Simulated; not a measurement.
Job for FSi, SMILES F[Si] (connectivity only; charge and spin as stated), neutral, multiplicity 2, PBE/def2-TZVPD. Coordinates come from a PBE0-D3(BJ)/def2-TZVPD optimisation.

Input for the program:
```yaml
crystal:
  periodic: [false, false, false]
  atoms:
    - {symbol: Si, position_ang: [0.00000000, 0.00000000, -0.63064868]}
    - {symbol: F, position_ang: [0.00000000, 0.00000000, 0.98100905]}
basis:
  gaussian:
    orbitals: def2-TZVPD
hamiltonian:
  xc: {name: PBE}
magnetization: {spin_polarized: true, initial_magnetization: 1}
```

Log of the run:

```
WARN dft: RAYON_NUM_THREADS=1 ignored (pool sized by the plan → 1); use --threads N
Functional definition: PBE
integrals: 0.01 GiB planned
472 factors; their error is unknown
mean field: 0.19 GiB planned
mean field evaluation 1: about -10586.7130 eV, gradient 2.6e1 eV
mean field evaluation 2: about -10565.6709 eV, gradient 8.5e1 eV
mean field evaluation 4: about -10588.6108 eV, gradient 1.9e0 eV
mean field evaluation 8: about -10588.6221 eV, gradient 1.3e-2 eV
mean field evaluation 16: about -10588.4844 eV, gradient 3.3e0 eV
mean field -10588.62212866 eV, -389.1246860025 hartree, gradient 3.3e-5 eV, S^2 0.755293; 1 other end points of the search recorded, 0 dependent functions left out
reference -10588.62216480 eV, -389.1246873304 hartree; 12, 11 occupied and 71, 72 virtual orbitals, 472 factors
Total energy: -10588.62216480 eV, -389.1246873304 hartree
```

The calculation finished and met its thresholds.
